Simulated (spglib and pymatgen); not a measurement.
## Cs2GeSe3: a form to analyse

Here is the system:

```cif
data_Cs4Ge2Se6
_chemical_formula_sum 'Cs4 Ge2 Se6'
_space_group_name_H-M_alt 'P 1'
_space_group_IT_number 1
_cell_length_a 8.13613
_cell_length_b 8.13613
_cell_length_c 10.47346
_cell_angle_alpha 120.243
_cell_angle_beta 120.243
_cell_angle_gamma 54.937
loop_
_space_group_symop_operation_xyz
  'x, y, z'
loop_
_atom_site_label
_atom_site_type_symbol
_atom_site_fract_x
_atom_site_fract_y
_atom_site_fract_z
_atom_site_occupancy
Cs1 Cs 0.41660 0.41660 0.13765 1
Cs2 Cs 0.58340 0.58340 0.86235 1
Cs3 Cs 0.19627 0.19627 0.31979 1
Cs4 Cs 0.80373 0.80373 0.68021 1
Ge1 Ge 0.88401 0.88401 0.31893 1
Ge2 Ge 0.11599 0.11599 0.68107 1
Se1 Se 0.89048 0.89048 0.10444 1
Se2 Se 0.10952 0.10952 0.89556 1
Se3 Se 0.70829 0.70829 0.27474 1
Se4 Se 0.29171 0.29171 0.72526 1
Se5 Se 0.76184 0.23816 0.50000 1
Se6 Se 0.23816 0.76184 0.50000 1
```

Q: Find the space group, the conventional cell and the occupied Wyckoff positions.

A: Monoclinic, point group 2/m, Pearson symbol mS24; the primitive cell holds 12 atoms. Sites, in one of the equivalent choices of origin:

Space group C2/m (No. 12); a = 14.4378 Å, b = 7.5057 Å, c = 10.4735 Å, α = 90.00°, β = 124.59°, γ = 90.00°

```json
[
 {"atom": "Cs", "site": "4i", "symmetry": "m", "x": "0.4166", "y": "0.0000", "z": "0.1376"},
 {"atom": "Cs", "site": "4i", "symmetry": "m", "x": "0.1963", "y": "0.0000", "z": "0.3198"},
 {"atom": "Ge", "site": "4i", "symmetry": "m", "x": "0.1160", "y": "0.0000", "z": "0.6811"},
 {"atom": "Se", "site": "4i", "symmetry": "m", "x": "0.3905", "y": "0.5000", "z": "0.1044"},
 {"atom": "Se", "site": "4i", "symmetry": "m", "x": "0.2083", "y": "0.5000", "z": "0.2747"},
 {"atom": "Se", "site": "4h", "symmetry": "2", "x": "0.5000", "y": "0.2618", "z": "0.5000"}
]
```

The structure is the DFT-relaxed one (GGA, GGA+U or r2SCAN) of Materials Project entry mp-1102254. Analysis: spglib and pymatgen, 0.01 Å.
